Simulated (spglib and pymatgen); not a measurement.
```yaml
crystal:
  lattice:
    - [3.48987, -5.25629, 0.00000]
    - [3.48987, 5.25629, 0.00000]
    - [-0.72256, 0.00000, 4.20387]
  atoms:
    - { symbol: Ba, position: [0.00000, 0.00000, 0.50000] }
    - { symbol: Y, position: [0.32403, 0.67597, 0.00000] }
    - { symbol: Y, position: [0.67597, 0.32403, 0.00000] }
    - { symbol: F, position: [0.67258, 0.95262, 0.93649] }
    - { symbol: F, position: [0.32742, 0.04738, 0.06351] }
    - { symbol: F, position: [0.04738, 0.32742, 0.06351] }
    - { symbol: F, position: [0.95262, 0.67258, 0.93649] }
    - { symbol: F, position: [0.60806, 0.60806, 0.27767] }
    - { symbol: F, position: [0.39194, 0.39194, 0.72233] }
    - { symbol: F, position: [0.74065, 0.25935, 0.50000] }
    - { symbol: F, position: [0.25935, 0.74065, 0.50000] }
```

Q: Give the reciprocal lattice vectors (with 2π) and the volume of the Brillouin zone.

A: rows in 1/Å:
```
 0.9002  -0.5977   0.1547
 0.9002   0.5977   0.1547
 0.0000   0.0000   1.4946
```

Zone volume 1.608 Å⁻³.

Q: How many irreducible k-points remain of a Γ-centred 4×4×6 mesh, with time reversal?

A: 34 of 96.

Coordinates from mp-768240 of the Materials Project (computed, not measured). (spglib and pymatgen; tolerance 0.01 Å.)
